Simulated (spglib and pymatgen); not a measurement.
Space group P6₃/mmc (No. 194); a = 3.844 Å, b = 3.844 Å, c = 15.105 Å, α = 90.00°, β = 90.00°, γ = 120.00°

```csv
atom,site,symmetry,x,y,z
Tm,2a,-3m.,0.0000,0.0000,0.0000
Tm,2b,-6m2,0.0000,0.0000,0.2500
Ni,4f,3m.,0.3333,0.6667,0.1298
P,4f,3m.,0.6667,0.3333,0.1221
```

Q: Expand the sites to the full conventional cell.

A: 12 atoms, in fractional coordinates:

| atom | x | y | z |
|---|---|---|---|
| Tm | 0.0000 | 0.0000 | 0.0000 |
| Tm | 0.0000 | 0.0000 | 0.5000 |
| Tm | 0.0000 | 0.0000 | 0.2500 |
| Tm | 0.0000 | 0.0000 | 0.7500 |
| Ni | 0.3333 | 0.6667 | 0.1298 |
| Ni | 0.3333 | 0.6667 | 0.3702 |
| Ni | 0.6667 | 0.3333 | 0.6298 |
| Ni | 0.6667 | 0.3333 | 0.8702 |
| P | 0.3333 | 0.6667 | 0.6221 |
| P | 0.3333 | 0.6667 | 0.8779 |
| P | 0.6667 | 0.3333 | 0.1221 |
| P | 0.6667 | 0.3333 | 0.3779 |

The structure is the DFT-relaxed one (GGA, GGA+U or r2SCAN) of Materials Project entry mp-1102558. (spglib and pymatgen; tolerance 0.01 Å.)
